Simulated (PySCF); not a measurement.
Gas-phase reaction: 4 NH₂ + Si = Si(NH₂)₄

Method: PySCF energies plus ideal-gas RRHO corrections (1 bar). † marks an energy on the PBE0/def2-TZVP geometry and frequencies; other levels use their own. MP2 and CCSD(T) freeze the core. 6-31G* has spherical d functions here. Open shells (unrestricted): NH₂ (multiplicity 2), Si (multiplicity 3); the rest are closed-shell singlets. Spin-orbit splitting is ignored; it lowers the true energy and changes the entropy of Si. B3LYP is the form with VWN-RPA correlation. Si(NH₂)₄: computed as isolated molecules; such fragments, hydroxides, amides, oligomers or adducts are transient or little studied in the gas. MP2 isn't extrapolated to the basis-set limit. CCSD(T) isn't extrapolated to the basis-set limit.

```
level               ΔH°(298 K), kJ
------------------  --------------
B3LYP/6-31G*                 -1432
B3LYP/def2-TZVP†                 …
CCSD(T)/def2-SVP†            -1417
HF/6-31G*                    -1066
HF/def2-TZVP†                    …
MP2/def2-SVP†                    …
MP2/def2-TZVPP†              -1621
r2SCAN/def2-TZVP†                …
LDA/def2-TZVP†               -1841
ωB97M-V/def2-TZVP†           -1580
```

Q: Complete the blanks.

A: 
- B3LYP/def2-TZVP†, ΔH°(298 K), kJ: -1477
- HF/def2-TZVP†, ΔH°(298 K), kJ: -1121
- MP2/def2-SVP†, ΔH°(298 K), kJ: -1517
- r2SCAN/def2-TZVP†, ΔH°(298 K), kJ: -1516
